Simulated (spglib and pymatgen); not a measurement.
The cell below is in an arbitrary setting: basis, origin, orientation and order of atoms are not standard.

```yaml
crystal:
  lattice:
    - [6.52093, 6.52093, -6.61286]
    - [0.00000, 6.52093, 0.00000]
    - [0.00000, 0.00000, 6.61286]
  atoms:
    - { symbol: Ga, position: [0.34721, 0.42031, 0.17367] }
    - { symbol: Ga, position: [0.98497, 0.64479, 0.56980] }
    - { symbol: Ga, position: [0.12273, 0.14479, 0.96593] }
    - { symbol: Ga, position: [0.62273, 0.86927, 0.44919] }
    - { symbol: Ga, position: [0.98497, 0.64479, 0.06980] }
    - { symbol: Ga, position: [0.84721, 0.14479, 0.17367] }
    - { symbol: Ga, position: [0.48497, 0.64479, 0.56980] }
    - { symbol: Ga, position: [0.62273, 0.86927, 0.96593] }
    - { symbol: Ga, position: [0.84721, 0.14479, 0.69041] }
    - { symbol: Ga, position: [0.34721, 0.42031, 0.69041] }
    - { symbol: Ga, position: [0.12273, 0.14479, 0.44919] }
    - { symbol: Ga, position: [0.48497, 0.64479, 0.06980] }
    - { symbol: Ir, position: [0.64527, 0.14479, 0.73010] }
    - { symbol: Ir, position: [0.32467, 0.14479, 0.40950] }
    - { symbol: Ir, position: [0.82467, 0.46539, 0.40950] }
    - { symbol: Ir, position: [0.14527, 0.82419, 0.73010] }
```

Q: Reduce this cell to its standard setting and name the space group.

A: Tetragonal, point group 4/mmm, Pearson symbol tP16; the primitive cell holds 16 atoms. Sites, in one of the equivalent choices of origin:

Space group P4₂/mnm (No. 136); a = b = 6.5209 Å, c = 6.6129 Å, α = β = γ = 90.00°

```csv
atom,site,symmetry,x,y,z
Ga,4c,2/m..,0.0000,0.5000,0.0000
Ga,8j,..m,0.1378,0.1378,0.2416
Ir,4f,m.2m,0.3397,0.3397,0.0000
```

The structure is the DFT-relaxed one (GGA, GGA+U or r2SCAN) of Materials Project entry mp-1189634. Analysis: spglib and pymatgen, 0.01 Å.
